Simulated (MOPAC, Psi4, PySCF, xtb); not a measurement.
Two rigid molecules brought together: CO2 ··· CH4O (SMILES O=C=O and CO). Monomers: optimised at B3LYP-D3(BJ) (def2-TZVP), held rigid. Orientation: a higher rigid-body minimum at GFN2-xTB. R is the distance of the centres of mass, along which the second monomer moves.

Geometry at R = 3.18 Å (first 3 atoms: monomer A):
```
9

O      1.1597    -0.0009     0.0000
C      0.0000     0.0000     0.0000
O     -1.1597     0.0009     0.0000
C      1.1569     0.0860    -3.2902
O      0.7876     1.2790    -2.6127
H      1.6744     0.2897    -4.2341
H      0.2341    -0.4476    -3.5133
H      1.7890    -0.5617    -2.6726
H      1.5854     1.7734    -2.4012
```

Levels: GFN1-xTB (xtb); RHF/3-21G = restricted Hartree-Fock/3-21G, no counterpoise correction in PySCF; AM1, restricted, heats of formation (MOPAC); SAPT0/jun-cc-pVDZ, frozen core (Psi4).

Interaction energies in kJ/mol; the last columns give the difference from SAPT0:

```
R / Å  GFN1-xTB  RHF/3-21G    AM1  SAPT0/jun-cc-pVDZ  GFN1-xTB − SAPT0/jun-cc-pVDZ  RHF/3-21G − SAPT0/jun-cc-pVDZ  AM1 − SAPT0/jun-cc-pVDZ
-----  --------  ---------  -----  -----------------  ----------------------------  -----------------------------  -----------------------
2.62       8.23      -6.23   1.41              15.38                         -7.15                         -21.62                   -13.97
2.81      -2.45     -18.23  -2.06               0.45                         -2.89                         -18.68                    -2.50
2.95      -5.63     -20.85  -2.46              -4.80                         -0.82                         -16.05                     2.34
3.18      -6.92     -19.34  -2.36              -7.98                          1.06                         -11.35                     5.62
3.40      -6.36     -15.25  -2.23              -8.08                          1.72                          -7.18                     5.85
3.55      -5.71     -12.35  -2.18              -7.50                          1.79                          -4.85                     5.32
3.87      -4.34      -7.53  -2.04              -5.84                          1.51                          -1.68                     3.80
4.15      -3.38      -5.02  -1.83              -4.51                          1.13                          -0.51                     2.68
4.71      -2.06      -2.70  -1.31              -2.65                          0.59                          -0.05                     1.34
5.37      -1.18      -1.56  -0.83              -1.48                          0.30                          -0.08                     0.65
6.40      -0.54      -0.76  -0.42              -0.68                          0.14                          -0.08                     0.26
7.68      -0.24      -0.36  -0.20              -0.30                          0.07                          -0.06                     0.10
```

GFN1-xTB is furthest from SAPT0/jun-cc-pVDZ at 2.62 (-7.15 kJ/mol, below); its mean absolute difference over the points is 1.60 kJ/mol.

RHF/3-21G is furthest from SAPT0/jun-cc-pVDZ at 2.62 (-21.62 kJ/mol, below); its mean absolute difference over the points is 6.85 kJ/mol.

AM1 is furthest from SAPT0/jun-cc-pVDZ at 2.62 (-13.97 kJ/mol, below); its mean absolute difference over the points is 3.70 kJ/mol.
